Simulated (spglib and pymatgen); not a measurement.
Space group P4/mbm (No. 127); a = 9.347 Å, b = 9.347 Å, c = 3.082 Å, α = 90.00°, β = 90.00°, γ = 90.00°

| atom | site | symmetry | x | y | z |
|---|---|---|---|---|---|
| Sc | 4g | m.2m | 0.3251 | 0.1749 | 0.0000 |
| Ga | 2a | 4/m.. | 0.0000 | 0.0000 | 0.0000 |
| B | 4g | m.2m | 0.1247 | 0.3753 | 0.0000 |
| Rh | 8j | m.. | 0.0710 | 0.2166 | 0.5000 |
| Rh | 2c | m.mm | 0.0000 | 0.5000 | 0.5000 |

Task: Expand the sites to the full conventional cell.

Result: 20 atoms, in fractional coordinates:

| atom | x | y | z |
|---|---|---|---|
| Sc | 0.1749 | 0.6749 | 0.0000 |
| Sc | 0.3251 | 0.1749 | 0.0000 |
| Sc | 0.6749 | 0.8251 | 0.0000 |
| Sc | 0.8251 | 0.3251 | 0.0000 |
| Ga | 0.0000 | 0.0000 | 0.0000 |
| Ga | 0.5000 | 0.5000 | 0.0000 |
| B | 0.1247 | 0.3753 | 0.0000 |
| B | 0.3753 | 0.8753 | 0.0000 |
| B | 0.6247 | 0.1247 | 0.0000 |
| B | 0.8753 | 0.6247 | 0.0000 |
| Rh | 0.0710 | 0.2166 | 0.5000 |
| Rh | 0.2166 | 0.9290 | 0.5000 |
| Rh | 0.2834 | 0.4290 | 0.5000 |
| Rh | 0.4290 | 0.7166 | 0.5000 |
| Rh | 0.5710 | 0.2834 | 0.5000 |
| Rh | 0.7166 | 0.5710 | 0.5000 |
| Rh | 0.7834 | 0.0710 | 0.5000 |
| Rh | 0.9290 | 0.7834 | 0.5000 |
| Rh | 0.0000 | 0.5000 | 0.5000 |
| Rh | 0.5000 | 0.0000 | 0.5000 |

The structure is the DFT-relaxed one (GGA, GGA+U or r2SCAN) of Materials Project entry mp-542024. Analysis: spglib and pymatgen, 0.01 Å.
